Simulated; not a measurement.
A self-consistent single point of TeO2 (R-3m, 3 atoms in the cell) with the unnamed code.

Method: PBE, harder PAW files (source: dft) (plane waves; the unnamed code).

```
CELL_PARAMETERS angstrom
      1.59830     0.92278     4.84561
     -1.59830     0.92278     4.84561
      0.00000    -1.84556     4.84561
ATOMIC_POSITIONS crystal
  Te 0.00000 0.00000 0.00000
  O  0.25200 0.25200 0.25200
  O  0.74800 0.74800 0.74800
```

Reference input (self-consistent single point, DFT, PBE, plane waves, harder PAW files (source: dft)): basis.ecutwfc = 930 eV; kpoints.mp_grid.grid = 12 12 12; hamiltonian.xc = pbe; hamiltonian.pseudopotentials = {kind: paw, source: dft}; scf.occupations.method = cold; scf.occupations.width = 0.05 eV. This run's input differs from it in these lines:

Input for the unnamed code:
```diff
@@ -10,3 +10,3 @@
 basis:
-  ecutwfc: 930.0 eV
+  ecutwfc: 650.0 eV
 kpoints:
```

Output, abridged:

```
SCF iter   1: F=—  HF=-8113.554184 eV  |F-HF|=—  |Δ(HF+E_count)|=         —  Δρ=5.15e-2  dr2=9.44e-1  ethr=3.10e-3  ⟨swp⟩=7.2  Hψ=19682  notcnv=0
all-band conjugate gradients solve this SCF's bands
preconditioner: auto → none
SCF iter   2: F=—  HF=-8113.374106 eV  |F-HF|=—  |Δ(HF+E_count)|=   1.80e-1  S|Δr|=   7.45e-6  Δρ=3.41e-2  dr2=2.70e-1  ethr=3.10e-3  ⟨swp⟩=2.9  Hψ=7946  notcnv=0
   [... lines left out ...]
SCF iter   5: F=—  HF=-8113.328279 eV  |F-HF|=—  |Δ(HF+E_count)|=   1.54e-4  S|Δr|=    0.00e0  Δρ=3.46e-4  dr2=1.43e-5  ethr=3.67e-6  ⟨swp⟩=2.5  Hψ=6024  notcnv=0
SCF iter   6: F=—  HF=-8113.328290 eV  |F-HF|=—  |Δ(HF+E_count)|=   1.08e-5  S|Δr|=    0.00e0  Δρ=4.99e-5  dr2=4.78e-7  ethr=5.11e-8  ⟨swp⟩=2.1  Hψ=6136  notcnv=0
SCF iter   7: F=-8113.328290 eV  HF=-8113.328290 eV  |F-HF|=2.68e-9  |Δ(HF+E_count)|=   3.19e-7  S|Δr|=    0.00e0  Δρ=5.65e-6  dr2=4.07e-9  ethr=3.57e-10  ⟨swp⟩=8.0  Hψ=19699  notcnv=0
SCF 1 converged in 7 iterations: F = -8113.328290 eV  dr2 = 4.07e-9
Stability not checked (fill_not_monotonic)
Free energy (F): -8113.328290 eV
Internal energy: -8113.328553 eV  (E = F + TS)
E sigma→0 (E₀):  -8113.328378 eV
Entropy (-TS):   0.000263 eV (0.088 meV/atom)
Fermi energy:    10.374287 eV
--- Forces (eV/Å), atoms counted from 1 ---
  atom   1  Te     0.00000000    -0.00000000     0.00000000
  atom   2  O     -0.00000000     0.00000001    -0.09116561
  atom   3  O      0.00000000    -0.00000001     0.09116561
--- Stress (GPa, compression-positive) ---
       25.063928       0.000000       0.000000
        0.000000      25.063928       0.000002
        0.000000       0.000002       2.976500
  P = ⅓ Tr σ = 17.7015 GPa (177.015 kbar)
  The stress holds the Pulay correction. Without it, at fixed plane waves, as pw.x and ABINIT print it: P = 14.5022 GPa
```

The run converged in 7 iterations. Against the reference run the free energy rises by 36.4 meV/atom, the pressure hardly changes (17.69 to 17.70 GPa) and the largest force hardly changes (0.088 to 0.091 eV/Å).

The starting cell was generated: these elements placed on a structure prototype, without a prior relaxation; it need not be a known phase or ordering of this composition. Its lattice was rescaled by a random factor within 2.5 % of one. The unnamed code's pressure includes its estimate of the finite-basis (Pulay) stress. Without the estimate this run gives 14.50 GPa. The cutoff lies below the one recommended for these files. The run gives no clean gap (levels at the Fermi energy touch, overlap or are partly filled at this smearing), which alone does not show that the compound is a metal.
